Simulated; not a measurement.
A self-consistent single point of ZrC (I4mm, 2 atoms in the cell) with the unnamed code.

Method: PBE (plane waves, PAW; the unnamed code).

```
CELL_PARAMETERS angstrom
      0.00000     2.35705     2.35705
      2.35705     0.00000     2.35705
      2.35705     2.35705     0.00000
ATOMIC_POSITIONS crystal
  Zr 0.01061 0.01061 0.98939
  C  0.50000 0.50000 0.50000
```

Reference input (self-consistent single point, DFT, PBE, plane waves, default PAW files): basis.ecutwfc = 420 eV; kpoints.mp_grid.grid = 12 12 12; hamiltonian.xc = pbe; hamiltonian.pseudopotentials = {kind: paw} (the program's default PAW files); scf.occupations.method = fermi_dirac; scf.occupations.width = 0.1 eV. This run's input differs from it in these lines:

Input for the unnamed code:
```diff
@@ -10,3 +10,3 @@
 basis:
-  ecutwfc: 420.0
+  ecutwfc: 335.0
 kpoints:
```

The program printed (abridged):

```
SCF iter   1: F=—  HF=-4436.443782 eV  |F-HF|=—  |Δ(HF+E_count)|=         —  Δρ=2.73e-3  dr2=3.89e-4  ethr=1.77e-3  ⟨swp⟩=5.0  Hψ=9803  notcnv=0
all-band conjugate gradients solve this SCF's bands
preconditioner: auto → none
SCF iter   2: F=—  HF=-4436.443605 eV  |F-HF|=—  |Δ(HF+E_count)|=   1.77e-4  Δρ=1.46e-3  dr2=1.20e-4  ethr=2.43e-6  ⟨swp⟩=2.1  Hψ=4216  notcnv=0
SCF iter   3: F=—  HF=-4436.443771 eV  |F-HF|=—  |Δ(HF+E_count)|=   1.66e-4  Δρ=2.14e-4  dr2=8.60e-6  ethr=7.52e-7  ⟨swp⟩=2.5  Hψ=2539  notcnv=0
SCF iter   4: F=—  HF=-4436.443771 eV  |F-HF|=—  |Δ(HF+E_count)|=   4.04e-7  Δρ=4.88e-5  dr2=4.45e-7  ethr=5.37e-8  ⟨swp⟩=2.1  Hψ=3175  notcnv=0
iter 5 did not close the SCF: its close was put off for the readings that it lacked (scf_convergence_deferred on its scf_iter line)
SCF iter   5: F=-4436.443771 eV  HF=-4436.443771 eV  |F-HF|=2.60e-9  |Δ(HF+E_count)|=   2.26e-8  Δρ=6.84e-6  dr2=7.19e-9  ethr=2.78e-9  ⟨swp⟩=2.0  Hψ=3260  notcnv=0
SCF iter   6: F=-4436.443771 eV  HF=-4436.443771 eV  |F-HF|=5.61e-10  |Δ(HF+E_count)|=  5.26e-10  Δρ=1.99e-6  dr2=8.22e-10  ethr=4.49e-11  ⟨swp⟩=2.0  Hψ=6249  notcnv=0
SCF 1 converged in 6 iterations: F = -4436.443771 eV  dr2 = 8.22e-10
Free energy (F): -4436.443771 eV
Internal energy: -4436.433327 eV  (E = F + TS)
E sigma→0 (E₀):  -4436.438549 eV
Entropy (-TS):   -0.010444 eV (-5.222 meV/atom)
Fermi energy:    14.746597 eV
--- Forces (eV/Å), atoms counted from 1 ---
  atom   1  Zr     0.00000000     0.00000000    -0.34159100
  atom   2  C      0.00000000     0.00000000     0.34158696
--- Stress (GPa, compression-positive) ---
       -0.523837       0.000000       0.000000
        0.000000      -0.523837       0.000000
        0.000000       0.000000       0.111064
  P = ⅓ Tr σ = -0.3122 GPa (-3.122 kbar)
  The stress holds the Pulay correction. Without it, at fixed plane waves, as pw.x and ABINIT print it: P = -2.4523 GPa
```

The run converged in 6 iterations. Against the reference run the free energy rises by 24.1 meV/atom, the pressure goes from -0.54 to -0.31 GPa and the largest force moves little (0.333 to 0.342 eV/Å).

The starting cell has typed, rounded lattice constants, without a prior relaxation at this level. Its lattice was rescaled by up to half a per cent. One atom was moved a little off its site on purpose. The unnamed code's pressure includes its estimate of the finite-basis (Pulay) stress. Without the estimate this run gives -2.45 GPa. The cutoff lies below the one recommended for these files.
